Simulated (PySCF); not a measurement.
The same groups moved round the core (styrene silyl+vinyl). All species are isolated molecules in the gas phase. One relaxed conformer stands for each flexible species; it need not be the lowest. Strings in code marks are SMILES.

Method: PBE-D3(BJ)/def2-TZVP // B3LYP-D3(BJ)/def2-SVP (PySCF 2.14.0). All candidates: neutral, multiplicity 1. Excitations are Tamm–Dancoff values on a coarser integration grid. The basis has no diffuse functions, so Rydberg states are missing or too high.

```json
{
 "S1 excitation (TDA)": "4.15 eV",
 "T1 excitation (TDA)": "2.92 eV",
 "HOMO": "-5.81 eV"
}
```

Question: Say which member has these values.
A) `C=C/C=C\c1ccc([SiH3])cc1` (C–C–C–C torsion 175°, C–C–C–C torsion 148°)
B) `C=C/C(=C/[SiH3])c1ccccc1` (C–C–C–C torsion -174°, C–C–C–C torsion -118°)
C) `C=C/C=C(\[SiH3])c1ccccc1` (C–C–C–C torsion -178°, Si–C–C–C torsion -142°)
D) `C=C/C=C/c1ccc([SiH3])cc1` (C–C–C–C torsion 180°, C–C–C–C torsion -2°)

Answer: B, `C=C/C(=C/[SiH3])c1ccccc1` (C–C–C–C torsion -174°, C–C–C–C torsion -118°). The others give `C=C/C=C/c1ccc([SiH3])cc1` (C–C–C–C torsion 180°, C–C–C–C torsion -2°): 4.00 eV, 2.39 eV, -5.41 eV; `C=C/C=C\c1ccc([SiH3])cc1` (C–C–C–C torsion 175°, C–C–C–C torsion 148°): 4.08 eV, 2.60 eV, -5.51 eV; `C=C/C=C(\[SiH3])c1ccccc1` (C–C–C–C torsion -178°, Si–C–C–C torsion -142°): 4.03 eV, 2.58 eV, -5.52 eV
